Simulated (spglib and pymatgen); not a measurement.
**K2Cu(ClF)2 in Cmce**

Space group Cmce (No. 64); a = 14.9375 Å, b = 6.3382 Å, c = 6.3373 Å, α = 90.00°, β = 90.00°, γ = 90.00°

```
atom  site  symmetry       x       y       z
----  ----  --------  ------  ------  ------
K       8d       2..  0.3766  0.0000  0.0000
Cu      4a     2/m..  0.0000  0.0000  0.0000
Cl      8d       2..  0.1562  0.0000  0.0000
F       8f       m..  0.0000  0.2858  0.2858
```

Problem. Do the factor-group analysis of the Γ-point phonons.

Solution. Point group mmm, 14 atoms in the primitive cell, 42 modes. Γ = 4Ag + 5B1g + 5B2g + 4B3g + 4Au + 8B1u + 8B2u + 4B3u. Acoustic: B1u + B2u + B3u. IR active: 7B1u + 7B2u + 3B3u. Raman active: 4Ag + 5B1g + 5B2g + 4B3g. Silent: 4Au. (Labels as in phonopy's character tables, standard setting.)

The structure is the DFT-relaxed one (GGA, GGA+U or r2SCAN) of Materials Project entry mp-1023132. Worked out with spglib and pymatgen to 0.01 Å.
